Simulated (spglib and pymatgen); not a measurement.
Space group I4/mmm (No. 139); a = b = 3.968 Å, c = 12.397 Å, α = β = γ = 90.00°

```csv
atom,site,symmetry,x,y,z
Pr,4e,4mm,0.0000,0.0000,0.3513
Cu,2a,4/mmm,0.0000,0.0000,0.0000
O,4d,-4m2,0.0000,0.5000,0.2500
O,4c,mmm.,0.0000,0.5000,0.0000
```

Q: List all atoms of the conventional cell.

A: 14 atoms, in fractional coordinates:

```csv
atom,x,y,z
Pr,0.0000,0.0000,0.3513
Pr,0.0000,0.0000,0.6487
Pr,0.5000,0.5000,0.1487
Pr,0.5000,0.5000,0.8513
Cu,0.0000,0.0000,0.0000
Cu,0.5000,0.5000,0.5000
O,0.0000,0.5000,0.2500
O,0.0000,0.5000,0.7500
O,0.5000,0.0000,0.2500
O,0.5000,0.0000,0.7500
O,0.0000,0.5000,0.0000
O,0.0000,0.5000,0.5000
O,0.5000,0.0000,0.0000
O,0.5000,0.0000,0.5000
```

The structure is the DFT-relaxed one (GGA, GGA+U or r2SCAN) of Materials Project entry mp-4181. Worked out with spglib and pymatgen to 0.01 Å.
